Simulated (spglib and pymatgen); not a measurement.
A powder of Ho₃Co₁₁B₄ is hexagonal.

Simulated powder pattern, Cu Kα, λ = 1.54184 Å (kinematic, ideal powder, no thermal factors, no anomalous dispersion; the 18 strongest lines at most, above 1 %, up to 2θ = 90°):

```tsv
2θ (°)	I/Imax (%)
20.36	25
34.34	100
35.65	30
36.76	5.7
40.28	6.8
41.40	87
42.38	7.8
45.51	89
56.45	9.5
60.65	6.3
63.20	34
68.58	12
70.98	23
72.38	15
75.50	21
81.88	9.1
85.64	15
89.97	9.0
```

Task: What lattice and cell parameters give these lines?

Result: Centring P, a = 5.037 Å, b = 5.037 Å, c = 9.780 Å, α = 90.00°, β = 90.00°, γ = 120.00°. Lines: 20.36° (1 0 -1 0), 34.34° (1 0 -1 3), 35.65° (1 1 -2 0), 36.76° (0004), 40.28° (1 1 -2 2), 41.40° (2 0 -2 0), 42.38° (1 0 -1 4), 45.51° (1 1 -2 3), 56.45° (0006), 60.65° (1 0 -1 6), 63.20° (2 1 -3 3), 68.58° (1 1 -2 6), 70.98° (3 0 -3 3), 72.38° (2 0 -2 6), 75.50° (2 2 -4 0), 81.88° (2 0 -2 7), 85.64° (3 1 -4 3), 89.97° (4 0 -4 0). The structure behind the pattern has space group P6/mmm (No. 191); the lines alone need not fix it.

Coordinates from mp-1189174 of the Materials Project (computed, not measured). By spglib and pymatgen, symprec 0.01 Å.
